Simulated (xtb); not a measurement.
C2H3ClO2Si, SMILES Cl[SiH]1OC=CO1. All values are semi-empirical tight-binding results from xtb (GFN2-xTB unless named), good for trends rather than for accurate numbers. The structure is a stationary point at GFN2-xTB. The structure was generated by enumeration, and PubChem lists no compound with its InChIKey, so it may never have been made.

Computed properties:
```json
{
  "point_group_as_xtb_finds_it": "Cs",
  "orbital_gap": "4.78 eV",
  "dipole_moment": "2.22 D",
  "zero_point_energy": "31.7 kcal/mol",
  "G − E(el) at 298.15 K (modified RRHO)": "12.5 kcal/mol",
  "static polarisability (D4 model)": "70.6 bohr³",
  "solvation energy, GFN2-xTB/ALPB(water)": "0.1 kcal/mol",
  "solvation energy, GFN2-xTB/ALPB(thf)": "-4.4 kcal/mol"
}
```
